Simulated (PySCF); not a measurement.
Gas-phase reaction: WO3 + 2 ClO = WO2Cl2 + O3

Method: PySCF energies (xtb for GFN2) plus ideal-gas RRHO corrections (1 bar). † marks an energy on the PBE0/def2-TZVP geometry and frequencies; other levels use their own. Open shells (unrestricted): ClO (multiplicity 2); the rest are closed-shell singlets. GFN2 has no spin-polarisation term. Spin-orbit splitting is ignored; it lowers the true energy and changes the entropy of ClO. W: scalar-relativistic def2 core potential, no spin-orbit coupling. Strong static correlation: O3.

```csv
level,"ΔH°(298 K), kJ"
BLYP/def2-TZVP†,[?]
GFN2-xTB,[?]
PBE/def2-SVP,-431
PBE0/def2-QZVP†,-344
PBE0/def2-SVP†,-406
PBE0/def2-TZVP,-352
LDA/def2-TZVP†,[?]
ωB97M-V/def2-TZVP†,-359
ωB97X-V/def2-TZVP†,[?]
```

### Question
Fill in the missing entries.

### Answer

- BLYP/def2-TZVP†, ΔH°(298 K), kJ: -331
- GFN2-xTB, ΔH°(298 K), kJ: -511
- LDA/def2-TZVP†, ΔH°(298 K), kJ: -443
- ωB97X-V/def2-TZVP†, ΔH°(298 K), kJ: -361
